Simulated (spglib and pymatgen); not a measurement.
Space group Fm-3m (No. 225); a = 7.2207 Å, b = 7.2207 Å, c = 7.2207 Å, α = 90.00°, β = 90.00°, γ = 90.00°

```json
[
 {"atom": "Pm", "site": "4a", "symmetry": "m-3m", "x": "0.0000", "y": "0.0000", "z": "0.0000"},
 {"atom": "Cd", "site": "8c", "symmetry": "-43m", "x": "0.2500", "y": "0.2500", "z": "0.2500"},
 {"atom": "Cd", "site": "4b", "symmetry": "m-3m", "x": "0.5000", "y": "0.5000", "z": "0.5000"}
]
```

The cell is strained by -2 % along [001]; perpendicular directions and fractional coordinates are kept.

Problem. Give the symmetry of the changed crystal and its independent sites.

Solution. Tetragonal, point group 4/mmm (order 16, from 48), Pearson symbol tI8. (No energy is implied.) Sites in one of the equivalent settings:

Space group I4/mmm (No. 139); a = b = 5.106 Å, c = 7.076 Å, α = β = γ = 90.00°

```
atom  site  symmetry       x       y       z
----  ----  --------  ------  ------  ------
Pm      2a     4/mmm  0.0000  0.0000  0.0000
Cd      4d      -4m2  0.0000  0.5000  0.2500
Cd      2b     4/mmm  0.0000  0.0000  0.5000
```

The structure is the DFT-relaxed one (GGA, GGA+U or r2SCAN) of Materials Project entry mp-862899. Analysis: spglib and pymatgen, 0.01 Å.
